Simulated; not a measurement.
Troubleshooting the program: a failed run on MgZn₂O₃ (P-3m1, 6 atoms in the cell). The aim is a self-consistent single point with DFT, PBEsol, plane waves, default PAW files made with PBE.

Cell that was meant: a = 3.0883 Å, b = 3.0883 Å, c = 7.5392 Å, α = 90.00°, β = 90.00°, γ = 120.00°.

Part of the input:

```yaml
crystal:
  lattice:
    - [1.63426600, 0.00000000, 0.00000000]
    - [-0.81713300, 1.41531600, 0.00000000]
    - [0.00000000, 0.00000000, 3.98958800]
  atoms:
    - { symbol: Mg, position: [0.00000000, 0.00000000, 0.00000000] }
    - { symbol: Zn, position: [0.33333300, 0.66666700, 0.66842000] }
```

Output, abridged:

```
SCF iter   1: F=—  HF=-9720.821484 eV  |F-HF|=—  |Δ(HF+E_count)|=         —  Δρ=1.68e0  dr2=1.87e2  ethr=1.77e-3  ⟨swp⟩=15.5  Hψ=12085  notcnv=0  defer=210
all-band conjugate gradients solve this SCF's bands
   [... lines left out ...]
SCF iter   8: F=—  HF=-9704.216563 eV  |F-HF|=—  |Δ(HF+E_count)|=   1.88e-4  Δρ=4.38e-4  dr2=1.10e-5  ethr=1.82e-6  ⟨swp⟩=5.4  Hψ=5212  notcnv=0  defer=200
SCF iter   9: F=—  HF=-9704.216690 eV  |F-HF|=—  |Δ(HF+E_count)|=   1.27e-4  Δρ=6.48e-5  dr2=1.04e-7  ethr=1.92e-10  ⟨swp⟩=56.0  Hψ=53733  notcnv=0
SCF iter  10: F=-9704.216690 eV  HF=-9704.216690 eV  |F-HF|=4.93e-9  |Δ(HF+E_count)|=   1.34e-7  Δρ=1.25e-5  dr2=8.75e-9  ethr=1.92e-10  ⟨swp⟩=22.6  Hψ=23557  notcnv=0
Error: refused after 10 iterations: one_centre_occupation = 1.07e1 (threshold 2.00e0); read on the Mg atom at site 0 (counted from 0), in its partial waves of l = 2. The loop had accepted its state. The figure is how many electrons the atom's PAW partial-wave expansion lays in one spin orbital inside its sphere. Of a state that the partial waves describe, at an atom whose sphere does not reach far into another's, it is at most what a level can hold: about one, and more with the corrected tetrahedra; the threshold leaves room over one. Most likely the run has filled a ghost state, a level that the dataset's projectors bind and the atom lacks (a dataset that is sound under one [...]
```

Problem. Diagnose the run.

Solution. The fault is this: lattice multiplied by the bohr radius once too often. 1 bohr is 0.529 Å, so a mix-up scales every length by 1.89 or 0.529 and the volume by 6.75 or 0.148. To fix it, give the lengths in the unit that the key or card expects. The run ended without a result after 10 iterations.

The sound input it was made from differs as follows (other fixes are possible):
```diff
-    - [1.63426600, 0.00000000, 0.00000000]
-    - [-0.81713300, 1.41531600, 0.00000000]
-    - [0.00000000, 0.00000000, 3.98958800]
+    - [3.08831500, 0.00000000, 0.00000000]
+    - [-1.54415800, 2.67455900, 0.00000000]
+    - [0.00000000, 0.00000000, 7.53922900]
```

With that input, the run converged in 8 iterations: free energy E − TS (on the zero of these files) -10159.5057 eV; top of the valence band (on the code's own zero) 8.21 eV; gap on the k-point mesh 1.45 eV; pressure -11.89 GPa; largest force (vector length) 0.167 eV/Å (DFT, PBEsol, plane waves, default PAW files made with PBE).

On the sound input: the starting cell comes from a database of computed structures (which also holds hypothetical and non-ambient phases and stackings), without a prior relaxation at this level. Its lattice was rescaled by a random factor within 2.5 % of one. With a pressure of about -12 GPa the cell is away from its equilibrium volume at this level. The program's pressure includes its estimate of the finite-basis (Pulay) stress. Without the estimate this run gives -12.63 GPa.
